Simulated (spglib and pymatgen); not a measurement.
Space group I4/mmm (No. 139); a = 4.132 Å, b = 4.132 Å, c = 7.519 Å, α = 90.00°, β = 90.00°, γ = 90.00°

```json
[
 {"atom": "In", "site": "2a", "symmetry": "4/mmm", "x": "0.0000", "y": "0.0000", "z": "0.0000"},
 {"atom": "Pd", "site": "4d", "symmetry": "-4m2", "x": "0.0000", "y": "0.5000", "z": "0.2500"},
 {"atom": "Pd", "site": "2b", "symmetry": "4/mmm", "x": "0.0000", "y": "0.0000", "z": "0.5000"}
]
```

Problem. List all atoms of the conventional cell.

Solution. 8 atoms, in fractional coordinates:

```
atom       x       y       z
----  ------  ------  ------
In    0.0000  0.0000  0.0000
In    0.5000  0.5000  0.5000
Pd    0.0000  0.5000  0.2500
Pd    0.0000  0.5000  0.7500
Pd    0.5000  0.0000  0.2500
Pd    0.5000  0.0000  0.7500
Pd    0.0000  0.0000  0.5000
Pd    0.5000  0.5000  0.0000
```

Coordinates from mp-1007664 of the Materials Project (computed, not measured). Worked out with spglib and pymatgen to 0.01 Å.
